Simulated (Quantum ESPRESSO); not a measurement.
Field gradients of BeF$_{2}$ from the PAW reconstruction of the field gradient on a scalar-relativistic PBE ground state (a modified build of Quantum ESPRESSO, JTH datasets), 22.5 Ha, k-mesh 6×6×5 through Γ:

```yaml
crystal:
  lattice:
    - [4.71394, 0.00000, 0.00000]
    - [-2.35697, 4.08239, 0.00000]
    - [0.00000, 0.00000, 5.07914]
  atoms:
    - { symbol: Be, position: [0.46149, 0.00000, 0.33333] }
    - { symbol: Be, position: [0.00000, 0.46149, 0.66667] }
    - { symbol: Be, position: [0.53851, 0.53851, 0.00000] }
    - { symbol: F, position: [0.41120, 0.27943, 0.22496] }
    - { symbol: F, position: [0.72057, 0.13177, 0.55829] }
    - { symbol: F, position: [0.86823, 0.58880, 0.89163] }
    - { symbol: F, position: [0.27943, 0.41120, 0.77504] }
    - { symbol: F, position: [0.13177, 0.72057, 0.44171] }
    - { symbol: F, position: [0.58880, 0.86823, 0.10837] }
```
The cell was made here from a computed Materials Project entry: strained by -2 % along the unique axis and by +1 % across it, atoms relaxed (PBE without dispersion, pw.x of Quantum ESPRESSO, symmetry kept). The parent is BeF2 in P3₁21; whether this form has been observed was not checked. Stability against distortions was not tested.

Vzz is the sum of three terms, each taken along its main axis: the smooth valence density, the ions (nucleus and frozen core) with the augmentation charges of all other spheres, and the all-electron minus smooth density in the atom's own sphere. The split hangs on the datasets.  Cores are frozen. Against all-electron runs on small test molecules, this scheme's |Vzz| missed by −6 to +4 % (−29 % in KF) on F.

```csv
site,smooth valence density,ions and other spheres,own sphere,Vzz (a.u.)
"F (atoms 4, 5, 6, 7, 8, 9)",-0.260,0.452,[?],[?]
```

Problem. Complete the blanks.

Solution. 
- F (atoms 4, 5, 6, 7, 8, 9), own sphere: 0.878
- F (atoms 4, 5, 6, 7, 8, 9), Vzz (a.u.): 1.070
